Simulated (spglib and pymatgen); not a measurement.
## LaSi: a form to analyse

```
LaSi
1.0
    2.30246    -6.72579     0.00000
    2.30246     6.72579     0.00000
    0.00000     0.00000     6.64603
La Si
4 4
Direct
  0.27498   0.72502   0.25000
  0.72502   0.27498   0.75000
  0.55148   0.44852   0.25000
  0.44852   0.55148   0.75000
  0.09132   0.90868   0.93613
  0.90868   0.09132   0.06387
  0.90868   0.09132   0.43613
  0.09132   0.90868   0.56387
```

### Question
Give the reciprocal lattice vectors (with 2π) and the volume of the Brillouin zone.

### Answer
rows in 1/Å:
```
 1.3645  -0.4671   0.0000
 1.3645   0.4671   0.0000
 0.0000   0.0000   0.9454
```

Zone volume 1.205 Å⁻³.

### Question
How many irreducible k-points remain of a Γ-centred 5×5×4 mesh, with time reversal?

### Answer
27 of 100.

The structure is the DFT-relaxed one (GGA, GGA+U or r2SCAN) of Materials Project entry mp-7083. By spglib and pymatgen, symprec 0.01 Å.
